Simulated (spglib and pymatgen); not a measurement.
A powder of Lu(BRh)₄ is tetragonal.

Simulated powder pattern, Cu Kα, λ = 1.54184 Å (kinematic, ideal powder, no thermal factors, no anomalous dispersion; the 18 strongest lines at most, above 1 %, up to 2θ = 90°):

```
2θ (°)  I/Imax (%)
------  ----------
23.63           24
29.34           37
33.66           14
33.92           25
35.83           68
39.75          100
40.20           71
41.75           14
45.24           29
54.66           17
60.36          9.4
64.30           22
64.63           18
70.76           16
71.38           27
72.98           12
81.94           13
84.65           15
```

### Question
Assign Miller indices and find the cell.

### Answer
Centring P, a = 5.326 Å, b = 5.326 Å, c = 7.420 Å, α = 90.00°, β = 90.00°, γ = 90.00°. Lines: 23.63° (110), 29.34° (102), 33.66° (200), 33.92° (112), 35.83° (201), 39.75° (211), 40.20° (103), 41.75° (202), 45.24° (212), 54.66° (222), 60.36° (312), 64.30° (321), 64.63° (303), 70.76° (400), 71.38° (224), 72.98° (205), 81.94° (421), 84.65° (413). The structure behind the pattern has space group P4₂/nmc, origin choice 1 (No. 137); the lines alone need not fix it.

The structure is the DFT-relaxed one (GGA, GGA+U or r2SCAN) of Materials Project entry mp-1188110. Analysis: spglib and pymatgen, 0.01 Å.
